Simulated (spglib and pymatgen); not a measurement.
**NdSb$_{2}$Pd in P4/nmm**

Space group P4/nmm, origin choice 1 (No. 129); a = 4.4957 Å, b = 4.4957 Å, c = 9.8834 Å, α = 90.00°, β = 90.00°, γ = 90.00°

```csv
atom,site,symmetry,x,y,z
Nd,2c,4mm,0.5000,0.0000,0.2492
Sb,2c,4mm,0.0000,0.5000,0.1487
Sb,2b,-4m2,0.5000,0.5000,0.5000
Pd,2a,-4m2,0.0000,0.0000,0.0000
```

**Question.** Expand the sites to the full conventional cell.

**Answer.** 8 atoms, in fractional coordinates:

```csv
atom,x,y,z
Nd,0.0000,0.5000,0.7508
Nd,0.5000,0.0000,0.2492
Sb,0.0000,0.5000,0.1487
Sb,0.5000,0.0000,0.8513
Sb,0.0000,0.0000,0.5000
Sb,0.5000,0.5000,0.5000
Pd,0.0000,0.0000,0.0000
Pd,0.5000,0.5000,0.0000
```

Coordinates from mp-21122 of the Materials Project (computed, not measured). Analysis: spglib and pymatgen, 0.01 Å.
